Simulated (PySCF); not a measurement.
Gas-phase reaction: WCl6 + 3 F2 = WF6 + 6 Cl

Energies from PySCF (xtb for GFN2), thermal terms from the rigid-rotor harmonic-oscillator model, ideal gas at 1 bar. † marks an energy on the PBE0/def2-TZVP geometry and frequencies; other levels use their own. MP2 and CCSD(T) freeze the core. Open shells (unrestricted): Cl (multiplicity 2); the rest are closed-shell singlets. GFN2 has no spin-polarisation term. Spin-orbit splitting is ignored; it lowers the true energy and changes the entropy of Cl. W: scalar-relativistic def2 core potential, no spin-orbit coupling. MP2 isn't extrapolated to the basis-set limit. CCSD(T) isn't extrapolated to the basis-set limit. Warning, large T1 diagnostic: WCl6, WF6 (CCSD(T)/def2-SVP†).

```json
[
 {"level": "CCSD(T)/def2-SVP†", "ΔH°(298 K), kJ": "___"},
 {"level": "GFN2-xTB", "ΔH°(298 K), kJ": "-520"},
 {"level": "M06-2X/def2-TZVP†", "ΔH°(298 K), kJ": "-562"},
 {"level": "MP2/def2-TZVPP†", "ΔH°(298 K), kJ": "-492"},
 {"level": "PBE0/def2-TZVP", "ΔH°(298 K), kJ": "___"}
]
```

**Question.** Complete the blanks.

**Answer.** 
- CCSD(T)/def2-SVP†, ΔH°(298 K), kJ: -657
- PBE0/def2-TZVP, ΔH°(298 K), kJ: -499
